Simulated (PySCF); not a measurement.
Job for PySCF: R-MP2/6-31G* on CH6NOP (a complex).

```python
from pyscf import gto, scf, dft, mp
from pyscf.data.elements import chemcore

mol = gto.M(
    atom='''
    P     0.16397396    0.56537248   -0.26263682
    H     1.43979831    0.92575185   -0.75946800
    H     0.14944184   -0.69933217   -0.89887504
    H    -0.54722378    1.21843160   -1.29842218
    N    -0.51249895    0.68986871    3.37457504
    C     0.25854681   -0.17148237    4.07743827
    O     0.22185178   -0.32639910    5.27839220
    H    -1.18208860    1.26085317    3.86451951
    H    -0.42783664    0.76359121    2.37227586
    H     0.94926959   -0.73903941    3.42613958
    ''',
    basis='6-31g*',
    cart=True,
    charge=0, spin=0, verbose=3, max_memory=1800)
mf = scf.RHF(mol)
mf.conv_tol = 1e-8
mf.max_cycle = 100
mf.kernel()
if not mf.converged:
    mf = mf.newton().run(mf.mo_coeff, mf.mo_occ)
pt = mp.MP2(mf, frozen=chemcore(mol)).run()
```

Problem. Predict the final total energy.

Solution. -511.9510 hartree.
